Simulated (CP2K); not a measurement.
Worked example: self-consistent single point of NaH (Fm-3m, 2 atoms in the cell) in CP2K.

Method of the run: PBEsol, GPW, DZVP-MOLOPT-SR-GTH basis, GTH-PBE potentials (GTH_POTENTIALS) run with CP2K 2026.2.

```xyz
2
Lattice="3.4507 0.0000 0.0000 1.7253 2.9884 0.0000 1.7253 0.9961 2.8175" Properties=species:S:1:pos:R:3 pbc="T T T"
Na     0.0000     0.0000     0.0000
H      3.4507     1.9923     1.4087
```

Reference input (self-consistent single point, DFT PBE, GPW, DZVP-MOLOPT-SR-GTH basis, GTH-PBE potentials (GTH_POTENTIALS)): CUTOFF = 950 Ry; REL_CUTOFF = 40 Ry; SMEAR/METHOD = FERMI_DIRAC; ELECTRONIC_TEMPERATURE = 580.23 K; KPOINTS/SCHEME = MONKHORST-PACK 6 6 6; GAMMA_CENTERED = T; XC_FUNCTIONAL = PBE; Na/BASIS_SET = DZVP-MOLOPT-SR-GTH-q9; Na/POTENTIAL = GTH-PBE-q9; H/BASIS_SET = DZVP-MOLOPT-SR-GTH-q1; H/POTENTIAL = GTH-PBE-q1; METHOD = GPW. This run's input differs from it in these lines:

```diff
@@ -44,3 +44,6 @@
     &XC
-      &XC_FUNCTIONAL PBE
+      &XC_FUNCTIONAL
+        &PBE
+          PARAMETRIZATION PBESOL
+        &END PBE
       &END XC_FUNCTIONAL
```

Log, with long lists cut:

```
 SCF WAVEFUNCTION OPTIMIZATION

  Step     Update method      Time    Convergence         Total energy    Change
     1 NoMix/Diag. 0.20E+00      -     0.42714074       -48.2016036811 -4.82E+01
     2 Broy./Diag. 0.20E+00      -     0.00581886       -48.0332672781  1.68E-01
     3 Broy./Diag. 0.20E+00      -     0.02511781       -48.2477170135 -2.14E-01
     4 Broy./Diag. 0.20E+00      -     0.00420956       -48.3091747104 -6.15E-02
     5 Broy./Diag. 0.20E+00      -     0.00633933       -48.2751005220  3.41E-02
     6 Broy./Diag. 0.20E+00      -     0.00110267       -48.2672201927  7.88E-03
   [... 6 lines left out ...]
    13 Broy./Diag. 0.20E+00      -     0.00000100       -48.2720814867 -3.11E-06
    14 Broy./Diag. 0.20E+00      -     0.00000029       -48.2720810664  4.20E-07
    15 Broy./Diag. 0.20E+00      -     0.00000040       -48.2720798222  1.24E-06
    16 Broy./Diag. 0.20E+00      -     3.2473E-09       -48.2720795343  2.88E-07
  *** SCF run converged in    16 steps ***

  Overlap energy of the core charge distribution:               0.00000000000000
  Self energy of the core charge distribution:               -128.35313025711457
  Core Hamiltonian energy:                                     34.80712088916962
  Hartree energy:                                              52.68149722526707
  Exchange-correlation energy:                                 -7.40756739159610
  Electronic entropic energy:                                  -0.00000000000000
  Fermi energy:                                                 0.07826427765356

  Total energy:                                               -48.27207953427398
  Total energy (extrapolated to T->0):                        -48.27207953427398

   [... lines left out ...]

 STRESS| Analytical stress tensor [bar]
 STRESS|                        x                   y                   z
 STRESS|      x       -1.83283107767E+04   2.53636867132E+02   1.79348565319E+02
 STRESS|      y        2.53636867132E+02  -1.86212540842E+04   1.03414728437E+02
 STRESS|      z        1.79348565319E+02   1.03414728437E+02  -1.86945211101E+04
 STRESS| 1/3 Trace                                            -1.85480286570E+04
```

The run converged in 16 iterations. Against the reference run the pressure goes from -1.35 to -1.85 GPa and the gap on the mesh goes from 3.414 to 3.248 eV.

The starting cell has typed, rounded lattice constants, without a prior relaxation at this level. Values carry the incompleteness of an atom-centred basis. The potentials were made for another functional than the one used.

Cost on one core of a shared machine: roughly 30 s.
